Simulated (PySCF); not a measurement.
C₂H₄BF, SMILES C=CBF. Coordinates come from a B3LYP-D3(BJ)/def2-SVP optimisation. The values are those of a single conformer.

**Question.** Give the equilibrium geometry at B3LYP-D3(BJ)/def2-SVP (PySCF confirms it by a frequency run) as Cartesian coordinates in Å, and its point group. (An estimate is asked for; the answer gives what the named calculation found.)

**Answer.** This is not unique; one that fits is point group Cs.
```xyz
8

B     -0.4318    -0.6364     0.0000
H     -1.6417    -0.5931     0.0000
F      0.1356    -1.8385     0.0000
C      0.4387     0.6410     0.0000
C     -0.1343     1.8579     0.0000
H      1.5342     0.5721     0.0000
H      0.4444     2.7883     0.0000
H     -1.2249     1.9673     0.0000
```
